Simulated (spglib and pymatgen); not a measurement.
## Ti₃Sb: a form to analyse

The cell below is in an arbitrary setting: basis, origin, orientation and order of atoms are not standard.

```cif
data_Sb2Ti6
_chemical_formula_sum 'Sb2 Ti6'
_space_group_name_H-M_alt 'P 1'
_space_group_IT_number 1
_cell_length_a 5.23096
_cell_length_b 7.39769
_cell_length_c 9.06029
_cell_angle_alpha 90.000
_cell_angle_beta 54.736
_cell_angle_gamma 135.000
loop_
_space_group_symop_operation_xyz
  'x, y, z'
loop_
_atom_site_label
_atom_site_type_symbol
_atom_site_fract_x
_atom_site_fract_y
_atom_site_fract_z
_atom_site_occupancy
Sb1 Sb 0.99764 0.45816 0.85345 1
Sb2 Sb 0.99764 0.45816 0.35345 1
Ti1 Ti 0.99764 0.20816 0.60345 1
Ti2 Ti 0.24764 0.20816 0.85345 1
Ti3 Ti 0.99764 0.70816 0.10345 1
Ti4 Ti 0.74764 0.95816 0.35345 1
Ti5 Ti 0.24764 0.95816 0.35345 1
Ti6 Ti 0.74764 0.70816 0.85345 1
```

**Question.** Reduce this cell to its standard setting and name the space group.

**Answer.** Cubic, point group m-3m, Pearson symbol cP8, A15 (Cr3Si type) structure; the primitive cell holds 8 atoms. Sites, in one of the equivalent choices of origin:

Space group Pm-3n (No. 223); a = b = c = 5.231 Å, α = β = γ = 90.00°

```
atom  site  symmetry       x       y       z
----  ----  --------  ------  ------  ------
Ti      6c     -4m.2  0.0000  0.5000  0.2500
Sb      2a      m-3.  0.0000  0.0000  0.0000
```

Coordinates from mp-1412 of the Materials Project (computed, not measured). (spglib and pymatgen; tolerance 0.01 Å.)
